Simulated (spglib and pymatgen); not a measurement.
# Lu2InAu2 in P4/mbm

Space group P4/mbm (No. 127); a = 7.7892 Å, b = 7.7892 Å, c = 3.6216 Å, α = 90.00°, β = 90.00°, γ = 90.00°

```tsv
atom	site	symmetry	x	y	z
Lu	4g	m.2m	0.3313	0.1687	0.0000
In	2b	4/m..	0.5000	0.5000	0.5000
Au	4h	m.2m	0.1293	0.3707	0.5000
```

All In atoms are moved by 0.15 Å along [100], the rest is kept.

**Question.** Which space group has the crystal after this change?

**Answer.** Orthorhombic, point group mm2 (order 4, from 16), Pearson symbol oP10. Geometry alone; nothing is said of energy. Sites in one of the equivalent settings:

Space group Pmc2₁ (No. 26); a = 3.622 Å, b = 7.789 Å, c = 7.789 Å, α = 90.00°, β = 90.00°, γ = 90.00°

| atom | site | symmetry | x | y | z |
|---|---|---|---|---|---|
| Lu | 2a | m.. | 0.0000 | 0.5813 | 0.3313 |
| Lu | 2a | m.. | 0.0000 | 0.0813 | 0.1687 |
| In | 2b | m.. | 0.5000 | 0.2500 | 0.5193 |
| Au | 2b | m.. | 0.5000 | 0.3793 | 0.1293 |
| Au | 2b | m.. | 0.5000 | 0.1207 | 0.8707 |

Structure: Materials Project mp-1095152, relaxed with DFT. (spglib and pymatgen; tolerance 0.01 Å.)
